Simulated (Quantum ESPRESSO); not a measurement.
KRb2InCl6, space group Fm-3m (No. 225):

```
CELL_PARAMETERS angstrom
      0.00000     5.53118     5.53118
      5.53118     0.00000     5.53118
      5.53118     5.53118     0.00000
ATOMIC_POSITIONS crystal
  K  0.50000 0.50000 0.50000
  Rb 0.75000 0.75000 0.75000
  Rb 0.25000 0.25000 0.25000
  In 0.00000 0.00000 0.00000
  Cl 0.77020 0.22980 0.22980
  Cl 0.22980 0.77020 0.77020
  Cl 0.22980 0.77020 0.22980
  Cl 0.77020 0.22980 0.77020
  Cl 0.22980 0.22980 0.77020
  Cl 0.77020 0.77020 0.22980
```
Geometry: a computed entry of the Materials Project; it was not checked against measured cells. It is KRb2InCl6 in Fm-3m; whether this form has been observed was not checked. Stability against distortions was not tested.

| site | Wyckoff letter | site symmetry |
|---|---|---|
| K | b | m-3m |
| Rb | c | -43m |
| In | a | m-3m |
| Cl | e | 4mm |

Cores are frozen. Against all-electron runs on small test molecules, this scheme's |Vzz| missed by −3 to −9 % on Cl.

Where does symmetry force the field gradient to vanish or to be axial, and what does a PBE PAW density (pw.x of a modified build of Quantum ESPRESSO, JTH datasets) with the all-electron reconstruction of Petrilli and co-workers give?


```
site                                by symmetry  Vzz (a.u.)   η_Q
----  -----------------------------------------  ----------  ----
K                         vanishes (cubic site)           0     –
Rb                        vanishes (cubic site)           0     –
In                        vanishes (cubic site)           0     –
Cl    axial, η = 0 (an axis of order 3 or more)       1.155  0.00
```
